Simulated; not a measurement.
**Pt(111) / 1 layer Ag(111) / Pt(111): resistance against film thickness**

How does the resistance across the layers grow with the film in Pt(111) / 1 layer Ag(111) / Pt(111)?

Method: plane-wave DFT, LDA, PAW files; ballistic transport by layer matching (Landauer), zero bias.

## Step 1: The structure

The cell holds 9 atoms: 8 Pt and 1 Ag. Cell: a = 2.773 Å, b = 2.773 Å, c = 20.675 Å, α = 90.0°, β = 90.0°, γ = 120.0°. It derives from Pt and Ag. Regions: lead, 8 atoms (8 Pt); films, 1 atom (1 Ag). The structure is stacked along c, and the current runs across the ab planes.

## Step 2: With 1 layer

The film is laid into the lead at the lead's in-plane lattice, and the cell closes on the lead's own image. The mesh across the current, 30×30, is finer than the density's, because channels open and close sharply across the zone. Energies from -1 to 1 eV in steps of 0.036 eV cover the slope of the Fermi function at 300 K, so the program can form a conductance.

Input file input.yaml:

```yaml
crystal:
  lattice:
    - [2.7731313745, 0.0, 0.0]
    - [-1.3865656872, 2.4016022183, 0.0]
    - [0.0, 0.0, 20.6751230654]
  atoms:
    - { symbol: Pt, position: [0.0, 0.0, 0.0547578914] }
    - { symbol: Pt, position: [0.3333333333, 0.6666666667, 0.1642736741] }
    - { symbol: Pt, position: [0.6666666667, 0.3333333333, 0.2737894568] }
    - { symbol: Pt, position: [0.0, 0.0, 0.3833052396] }
    - { symbol: Ag, position: [0.3333333333, 0.6666666667, 0.5] }
    - { symbol: Pt, position: [0.6666666667, 0.3333333333, 0.6166947604] }
    - { symbol: Pt, position: [0.0, 0.0, 0.7262105432] }
    - { symbol: Pt, position: [0.3333333333, 0.6666666667, 0.8357263259] }
    - { symbol: Pt, position: [0.6666666667, 0.3333333333, 0.9452421086] }
kpoints:
  mp_grid: { grid: [15, 15, 2] }
hamiltonian:
  xc: lda
scf:
  occupations: { method: fermi_dirac, width: 0.1 }
output:
  transmission: { leads: [[0, 1]], kmesh: [30, 30], e_range: [-1.0, 1.0], de: 0.036 }
  write_potential: true
  write_density: true
  volumetric_format: npy
  elf: true
```

Run with:

```
$ dft run input.yaml --threads 4 --pin off --max-ram 8192MiB --backend cpu --events-out ev --progress --plain --runs-dir out
```

Numbers of over 12 decimals in the logs are rounded to 6 here.

Log:

```text
Engine: dft, aarch64-unknown-linux-gnu
Pseudopotentials: kind: paw
Pseudopotential: Pt, paw, valence charge 18, recommended cutoff 420 eV (normal), Pt.paw
Pseudopotential: Ag, paw, valence charge 19, recommended cutoff 420 eV (normal), Ag.paw
Functional definition: SPW92
  exchange = slater_x
  correlation = pw_c
Crystal: 9 atoms, lattice volume = 137.695 Å³
Basis set: ecut = 420 eV, 2697 PW (Γ)
Bands: 98, of which v1, the nominal top of the filled ones, is band 82 counted from 1 (81 counted from 0)
Symmetry: 12 space group operations
Space group: P-3m1 (ITA 164), of the structure as read, at distance tolerance 5.2e-5 Å
k-points: 54 of 450
Non-local potential: Pt, projectors of the file, l = 0: 3, l = 1: 2, l = 2: 2, l = 3: 1
Non-local potential: Ag, projectors of the file, l = 0: 3, l = 1: 2, l = 2: 2, l = 3: 1
PAW form: soft (Blöchl's): semilocal exchange-correlation on the pseudo side does not see the compensation charge
PAW frozen core: Pt, regenerated for the run's functional, and the local potential with it (the file was generated under x = pbe(κ = 0.804, μ = 0.219515), c = pbe(β = 0.066725))
PAW frozen core: Ag, regenerated for the run's functional, and the local potential with it (the file was generated under x = pbe(κ = 0.804, μ = 0.219515), c = pbe(β = 0.066725))
PAW one-centre angular grid: Pt, 590 points (default); XC on 64 Gauss nodes
PAW one-centre angular grid: Ag, 590 points (default); XC on 64 Gauss nodes
Initial density: superposition of atomic densities (neutral atoms: chi_scale 0, normalization atom), corrected by the library's trained network
Initial wavefunctions: pseudopotential atomic-orbital guess
Functional: x = slater, c = lda
SCF iter   1: F=—  HF=-105418.191060 eV  |F-HF|=—  |Δ(HF+E_count)|=         —  Δρ=8.72e-3  dr2=1.29e-1  ethr=1.77e-3  ⟨swp⟩=5.4  Hψ=17428  notcnv=0  defer=159
preconditioner: auto → Kerker (q_TF=auto, 2.806 Å⁻¹)  [metal: Δε(μ)=0.009 eV  Ē_g=9.135 eV  σ=0.100 eV  W_gap=0.02  n_scr=60 (ndim 8)  ℏωp=30.2 eV  f_vac=0.000  D(μ)=13.46/eV (n_scr^D=152)]
SCF iter   2: F=—  HF=-105418.179721 eV  |F-HF|=—  |Δ(HF+E_count)|=   1.13e-2  Δρ=4.33e-3  dr2=6.00e-2  ethr=7.90e-5  ⟨swp⟩=1.6  Hψ=6695  notcnv=0  defer=161
SCF iter   3: F=—  HF=-105418.174444 eV  |F-HF|=—  |Δ(HF+E_count)|=   5.28e-3  Δρ=7.40e-4  dr2=1.61e-2  ethr=3.68e-5  ⟨swp⟩=1.1  Hψ=5019  notcnv=0  defer=161
SCF iter   4: F=—  HF=-105418.173683 eV  |F-HF|=—  |Δ(HF+E_count)|=   7.60e-4  Δρ=3.98e-4  dr2=3.83e-3  ethr=9.85e-6  ⟨swp⟩=1.0  Hψ=5014  notcnv=0  defer=161
SCF iter   5: F=—  HF=-105418.173512 eV  |F-HF|=—  |Δ(HF+E_count)|=   1.71e-4  Δρ=1.56e-4  dr2=2.08e-4  ethr=2.35e-6  ⟨swp⟩=1.2  Hψ=5046  notcnv=0  defer=161
SCF iter   6: F=—  HF=-105418.173507 eV  |F-HF|=—  |Δ(HF+E_count)|=   5.18e-6  Δρ=4.08e-5  dr2=1.67e-5  ethr=1.28e-7  ⟨swp⟩=1.2  Hψ=5039  notcnv=0  defer=161
SCF iter   7: F=—  HF=-105418.173503 eV  |F-HF|=—  |Δ(HF+E_count)|=   4.27e-6  Δρ=1.21e-5  dr2=1.57e-6  ethr=1.03e-8  ⟨swp⟩=1.1  Hψ=5017  notcnv=0  defer=161
SCF iter   8: F=-105418.173503 eV  HF=-105418.173503 eV  |F-HF|=2.10e-8  |Δ(HF+E_count)|=   8.78e-8  Δρ=3.59e-6  dr2=2.76e-8  ethr=6.13e-11  ⟨swp⟩=7.9  Hψ=15832  notcnv=0
SCF 1 converged in 8 iterations: F = -105418.173503 eV  dr2 = 2.76e-8
  greatest PAW one-centre occupation: 1.002 electrons in one spin orbital (limit 2), on the Ag atom at site 4 (counted from 0), in its partial waves of l = 0
transmission: 337 of 3367 steps passed
transmission: 674 of 3367 steps passed
[...]
transmission: 3367 of 3367 steps passed
SCF converged after 8 iterations
Free energy (F): -105418.173503 eV
Harris-Foulkes:  -105418.173503 eV  (|F-HF|=2.10e-8)
Internal energy: -105417.740472 eV  (E = F + TS)
E sigma→0 (E₀):  -105417.956988 eV
Entropy (-TS):   -0.433031 eV (-48.115 meV/atom)
Fermi energy:    22.203226 eV
--- Per-component energies (eV) ---
  E_band       = -1330.277489
  E_kinetic    = 5633.876998
  E_local      = -13995.747755  (includes V_loc(G=0)·N_el)
  E_nonlocal   = 1741.703930
  E_hartree    = 5359.097221
  E_xc         = -2267.454931
  E_vxc        = -2657.391578  (∫ρ·V_xc dr)
  E_paw        = -77190.897068  (= ΣΔE_a)
  E_vpaw       = -2770.923330  (= ΣTr[D̂ρ^β])
  E_aug_tail   = 0.001660  (compensation charges beyond the density's cutoff)
  E_ewald      = -24702.756289
  E_core_change = 4.435763  (= ΣΔE_core)
  E_smearing   = -0.433031  (= −TS)
  E_closure    = 0.000000  (closes the sum)
  Σ components = -105418.173503   (vs F -105418.173503, Δ=0.00e0)
--- Band table (eV; the first three rows and the last of 54) ---
  k-point 0: bands = [... 78 lower, 20.7589, 20.7589, 21.1114, 21.1240, 21.1687, 21.1687, 21.5298, 21.5298, ... 12 higher]
  k-point 1: bands = [... 78 lower, 20.5901, 20.7995, 20.7995, 21.1011, 21.1011, 21.6037, 21.6037, 21.6703, ... 12 higher]
  k-point 2: bands = [... 78 lower, 20.6364, 20.6576, 20.8338, 20.9536, 21.1269, 21.3525, 21.5958, 21.8967, ... 12 higher]
  k-point 53: bands = [... 78 lower, 21.9655, 22.0063, 22.0063, 26.4768, 26.4768, 26.6214, 26.6214, 26.6379, ... 12 higher]
--- Transmission ---
  basis      : 61 plane waves across, 37 finite elements along
  points     : 91, standing for a mesh of 30 x 30
  filling    : by the input's occupations and mesh, since the crystals that have channels conduct as metals do. If one of these is a semiconductor, that mesh has misplaced its level
  energies   : 56 from -1.000000 to 0.980000 eV about the Fermi level, 0.036000 eV apart; the leads are filled to 0.000000 eV, and channels, transmission and decay are at 0.008000 eV
  crystal 0  : Pt1, at the sites [0, 1], period 2.2643 Å, over 18.11 Å; its Hamiltonian steps by up to 3.7 meV
    offset         : up to 0.0000 Å between an atom of the period and one for which it stands
    filled         : 18.7 meV over the level at which it is neutral
    channels       : 1.708889e0 a spin
    conductance    : 2.0131e15 S/m² at 300 K; may be off by some 0.0 % by where its bands' edges are placed, 2.8 % from the k-mesh, 2.9 % from the distance to neutral
    slowest decay  : 0.0303 /Å at (0.3667, 0.2667)
  junction   : crystal 0 to crystal 0, 0.70 to 19.11 Å
    transmission   : 6.099595e-1 a spin
    conductance    : 7.1052e14 S/m² at 300 K (7.0063e14 on every other point, 7.0925e14 on every other energy)
    error estimate : 0.2 % from the energy spacing and 0.5 % from band edges of the leads and from resonances (wavevectors taken as independent; lower de), 3.0 % from the k-mesh, 2.3 % from the steps of its leads' Hamiltonians or their offsets (lay more layers), 2.4 % from the distance to neutral
    resistance     : 9.1070e-4 Ω µm² beyond half of each lead's own
```

The job ended after 93 s (4 threads of Arm Neoverse V2, shared host; peak memory 0.85 GiB).

In the SCF lines HF is the Harris–Foulkes energy and dr2 the Hartree energy of the density residual, in eV; the loop may stop once dr2 is under the threshold and the program's other checks hold. Hψ counts applications of the Hamiltonian.

Numbers from this step:

```
free energy                                                                : -105418.1735 eV
energy at zero smearing                                                    : -105417.9570 eV
Fermi energy                                                               : 22.20 eV
cell area                                                                  : 6.660 Å²
step of the lead's potential                                               : 3.7 meV
ballistic conductance of the lead                                          : 2.01e15 S/m²
estimated errors of the lead's conductance                                 : 0, 2.8, 2.9 % (band edges, k-mesh, distance from neutral)
lead conductance per cell                                                  : 1.730 G₀
conductance of the junction                                                : 7.11e14 S/m²
junction conductance per cell                                              : 0.6107 G₀
estimated errors of the junction's conductance                             : 0.2, 0.5, 3, 2.3, 2.4 % (energy step, band edges, k-mesh, leads' steps, distance from neutral)
area resistance that the stack adds (contact term taken off, spin by spin) : 0.9107 fΩ m²
```

Per spin. Transmission, zone mean against energy, zero at the Fermi level:

| energy (eV) | transmission, zone mean |
| --- | --- |
| -1.000 | 0.711 |
| -0.964 | 0.701 |
| -0.892 | 0.704 |
| -0.856 | 0.712 |
| -0.784 | 0.763 |
| -0.748 | 0.770 |
| -0.676 | 0.791 |
| -0.640 | 0.799 |
| -0.604 | 0.817 |
| -0.568 | 0.813 |
| -0.532 | 0.804 |
| -0.460 | 0.796 |
| -0.424 | 0.796 |
| -0.352 | 0.774 |
| -0.316 | 0.788 |
| -0.244 | 0.779 |
| -0.208 | 0.771 |
| -0.136 | 0.723 |
| -0.100 | 0.690 |
| -0.028 | 0.634 |
| 0.008 | 0.610 |
| 0.080 | 0.535 |
| 0.116 | 0.506 |
| 0.188 | 0.509 |
| 0.224 | 0.502 |
| 0.296 | 0.498 |
| 0.332 | 0.500 |
| 0.404 | 0.510 |
| 0.440 | 0.507 |
| 0.512 | 0.525 |
| 0.548 | 0.538 |
| 0.620 | 0.556 |
| 0.656 | 0.561 |
| 0.728 | 0.567 |
| 0.764 | 0.582 |
| 0.836 | 0.597 |
| 0.872 | 0.592 |
| 0.944 | 0.606 |
| 0.980 | 0.618 |

Per spin. Open channels, zone mean, lead against energy, zero at the Fermi level:

energy (eV), open channels, zone mean, lead and a bar from the least value:
```
   -1.000       1.57 ####################
   -0.964       1.55 ###################
   -0.892       1.53 ###################
   -0.856       1.57 ####################
   -0.784       1.60 ####################
   -0.748       1.62 #####################
   -0.676       1.62 #####################
   -0.640       1.65 #####################
   -0.568       1.71 #######################
   -0.532       1.77 ########################
   -0.460       1.74 #######################
   -0.424       1.72 #######################
   -0.352       1.80 #########################
   -0.316       1.84 #########################
   -0.244       2.00 #############################
   -0.208       2.05 ##############################
   -0.136       2.06 ##############################
   -0.100       1.96 ############################
   -0.028       1.80 #########################
    0.008       1.71 #######################
    0.080       1.50 ##################
    0.116       1.40 ################
    0.188       1.24 #############
    0.224       1.18 ############
    0.296       1.06 #########
    0.332       0.95 #######
    0.404       0.88 #####
    0.440       0.72 ##
    0.512       0.62 
    0.548       0.64 
    0.620       0.66 #
    0.656       0.67 #
    0.728       0.70 ##
    0.764       0.74 ##
    0.836       0.71 ##
    0.872       0.68 #
    0.944       0.68 #
    0.980       0.70 ##
```

Transmission over k1 and k2. At 0.0080 eV from the Fermi level.

Ten even steps from '_' (0.000) to '@' (0.989), each cell a mean:
```
**##@@@@##++++++++++******##@@##**::........::--::::......__
@@@@%%%%##====**----::====++@@%%@@@@==..____::........____..
##%%==@@@@@@@@%%******##%%@@@@@@@@++%%**::__::________..__::
++##..##@@@@@@@@%%%%%%%%%%@@@@@@@@%%--++**--::..______..::::
==++==##@@@@@@@@@@%%%%%%%%%%@@@@@@@@%%==**==----..____..::--
--++**..##%%%%@@@@%%########%%@@@@%%%%##::++++--::::....::::
++++**__%%%%%%%%%%%%%%########%%%%%%%%%%%%----++++--..____::
**##--==##%%%%%%########******########%%%%%%++**--##++..__::
%%%%..##%%%%%%%%####******++++******####%%%%%%%%##::##%%::__
##@@**%%@@@@@@%%%%####**++++++++++****####%%%%@@@@%%**@@@@::
####%%@@@@@@@@@@@@%%####**++++..++****##%%%%@@@@@@@@@@%%%%**
**--@@@@%%@@@@@@@@%%%%##**++++++++++++**####%%%%@@@@@@@@##@@
@@__++%%**==%%@@%%%%%%####******++++******####%%%%%%@@##::@@
##..__--##**--####%%%%%%########******########%%%%%%##**::##
++::____..==++++::++%%%%%%##%%%%########%%%%%%%%%%%%%%__**++
==::......::--==++----%%%%%%@@%%%%########%%%%%%%%%%##__**++
----::..__....----++++**%%@@@@@@@@%%%%%%%%%%@@@@@@@@%%**++++
++::::________..::--**====%%@@@@@@%%%%%%%%%%%%@@@@@@@@##..**
**::__..________::__--##**++@@@@@@@@%%%%%%%%%%%%@@@@@@@@::%%
%%..____........::____..**@@@@%%@@****++....::******%%%%%%@@
##______..::::--::........++####@@**====**++**++====**@@%%%%
##--##****++==----==++++**##++##**@@%%##**====--++**##%%@@++
```
Columns: k1 (b1) from -0.5 to 0.467; rows upwards: k2 (b2) from -0.5 to 0.467.

Open channels over k1 and k2. At 0.0080 eV from the Fermi level.

Ten even steps from '_' (0.00) to '@' (3.00), each cell a mean:
```
@@@@##**++++**##@@####**++++**@@@@**----++++**@@****++----++
****%%%%**++**%%********++++%%@@****++------**======++------
****--@@##******--------****####@@==**++++--**______..++--++
****==**********==--------**********==********==..____--****
****%%************--------==************%%****%%++::__--**%%
**@@@@------********--------********----==%%@@##****++++**##
****@@----------++****==----******----------####****==----**
****##++----------==****++--******------------##******----==
****--****------------++++--==**++----------==****==++**====
%%**==%%******==========--******==--========**************%%
##@@@@@@****************++********++****************##@@@@@@
@@@@****%%********++++++++--++******--++++++++++******@@++**
**====**++==****==----------++**====++++--------====****--**
**------**++****------------****++--****++------------******
****----++****%%++----------******----++****==----------@@**
****++++++******@@##------++******------==****++++------@@%%
**@@**--__--**@@####%%************----------************@@##
******--____..++********++**********--------++**********++**
****==++______..**==****++==%%******++--------********%%--**
**------++------**------++****@@@@++++**======##**++%%@@##**
%%==----==****%%**====----**%%@@**====**%%%%@@%%**====**%%%%
##@@++++******##******++++**@@##@@**********##************@@
```
Columns: k1 (b1) from -0.5 to 0.467; rows upwards: k2 (b2) from -0.5 to 0.467.

ELF in the ca plane at fractional y = 0.667, with atoms of Pt and Ag within 0.2 Å of it. It is the smooth field of the valence electrons, not physical close to the nuclei.

Values, 5 rows by 16 columns, each cell a mean:
```
0.40 0.24 0.27 0.24 0.40 0.30 0.35 0.36 0.19 0.17 0.21 0.40 0.31 0.33 0.37 0.24
0.33 0.26 0.37 0.26 0.33 0.27 0.30 0.30 0.21 0.30 0.21 0.33 0.27 0.29 0.30 0.28
0.25 0.34 0.64 0.33 0.25 0.19 0.22 0.25 0.31 0.62 0.24 0.26 0.20 0.21 0.25 0.42
0.24 0.36 0.66 0.35 0.24 0.17 0.21 0.24 0.34 0.69 0.25 0.26 0.18 0.20 0.24 0.44
0.29 0.29 0.47 0.28 0.29 0.24 0.27 0.28 0.23 0.40 0.21 0.29 0.24 0.27 0.28 0.33
```
Columns run along c (16.0 Å, from fractional 0.05 to 0.83 of the cell), rows up along a (2.8 Å). Atoms in or near the plane, at fractional coordinates: Pt at (0.16, 0.33), Ag at (0.50, 0.33).

Valence density in the ca plane at fractional y = 0.667, with atoms of Pt and Ag within 0.2 Å of it. It is the smooth field of the valence electrons, not physical close to the nuclei.

Values in e/Å³, 5 rows by 16 columns, each cell a mean:
```
 2  0  0  0  2  1  1  1  0  0  0  1  1  1  1  0
 1  0  1  0  1  1  1  1  0  1  0  1  1  1  1  1
 0  1  7  1  0  0  0  0  2  9  1  0  0  0  0  2
 0  2  9  1  0  0  0  0  2 12  1  0  0  0  0  3
 1  1  3  1  1  0  1  1  1  3  0  1  0  1  1  1
```
Columns run along c (16.0 Å, from fractional 0.05 to 0.83 of the cell), rows up along a (2.8 Å). Atoms in or near the plane, at fractional coordinates: Pt at (0.16, 0.33), Ag at (0.50, 0.33).

Electrostatic potential energy in the ca plane at fractional y = 0.667, with atoms of Pt and Ag within 0.2 Å of it. With pseudopotentials it is smooth inside the atoms' cores, unlike the true potential.

Ten even steps from '0' (-37 eV) to '9' (25 eV), each cell a mean:
```
45899999999755799754699999999985468986458999
45899999999744799754699999999985468986458999
67899756899866899876899987789997679997679997
89997200489988999998999854468999899999899972
99995000179999999999999632248999999999999950
99995000179999999999999632248999999999999950
89997200489999999998999753468999999999899972
77899755799877899877899976689997789997779986
```
Columns run along c (16.0 Å, from fractional 0.05 to 0.83 of the cell; values clipped at the 3rd and 97th percentile), rows up along a (2.8 Å). Atoms in or near the plane, at fractional coordinates: Pt at (0.16, 0.33), Ag at (0.50, 0.33).

The lead's potential steps by 3.7 meV from period to period, small in itself. The program estimates the junction's conductance to 3 % from the k-mesh, 2.4 % from the leads' distance from neutral and 2.3 % from their steps.

By hand: 1/G − 1/G_lead = 1/0.7105 − 1/2.013 = 0.911 fΩ m² with G in 10¹⁵ S/m².

(Part 1 of 3 ends here.)

[Logs are printed without paths, hosts, clocks, repeated set-up lines and the standing remarks that a program may print on its own settings, such as how far it seeks lower states.]

[Hosts, paths, dates, database ids (printed as entryN), source tags and the programs' standing remarks are cut or masked in the printed files.]
